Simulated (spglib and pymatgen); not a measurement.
Consider the following.

```xyz
13
Lattice="5.1812 -3.1001 0.0000 5.1812 3.1001 0.0000 -1.5245 0.0000 7.0412" Properties=species:S:1:pos:R:3 pbc="T T T"
K      2.8917     0.0000     2.1192
K      5.9461     0.0000     4.9220
K     -0.7623     0.0000     3.5206
K      0.0000     0.0000     0.0000
V      2.5344     0.0000     5.6148
V      6.3034     0.0000     1.4264
O      0.8988     0.0000     6.0521
O      7.9390     0.0000     0.9891
O      2.9103     1.3839     4.7172
O      5.9275    -1.3839     2.3240
O      5.9275     1.3839     2.3240
O      2.9103    -1.3839     4.7172
O      5.1812     0.0000     0.0000
```

Task: Determine the space group and list the independent atoms.

Result: Monoclinic, point group 2/m, Pearson symbol mS26; the primitive cell holds 13 atoms. Sites, in one of the equivalent choices of origin:

Space group C2/m (No. 12); a = 10.3623 Å, b = 6.2002 Å, c = 7.2044 Å, α = γ = 90.00°, β = 102.22°

```json
[
 {"atom": "K", "site": "4i", "symmetry": "m", "x": "0.3233", "y": "0.0000", "z": "0.3010"},
 {"atom": "K", "site": "2c", "symmetry": "2/m", "x": "0.5000", "y": "0.5000", "z": "0.5000"},
 {"atom": "K", "site": "2a", "symmetry": "2/m", "x": "0.0000", "y": "0.0000", "z": "0.0000"},
 {"atom": "V", "site": "4i", "symmetry": "m", "x": "0.1381", "y": "0.5000", "z": "0.2026"},
 {"atom": "O", "site": "4i", "symmetry": "m", "x": "0.2868", "y": "0.5000", "z": "0.1405"},
 {"atom": "O", "site": "8j", "symmetry": "1", "x": "0.1206", "y": "0.2768", "z": "0.3301"},
 {"atom": "O", "site": "2b", "symmetry": "2/m", "x": "0.0000", "y": "0.5000", "z": "0.0000"}
]
```

The structure is the DFT-relaxed one (GGA, GGA+U or r2SCAN) of Materials Project entry mp-557105. By spglib and pymatgen, symprec 0.01 Å.
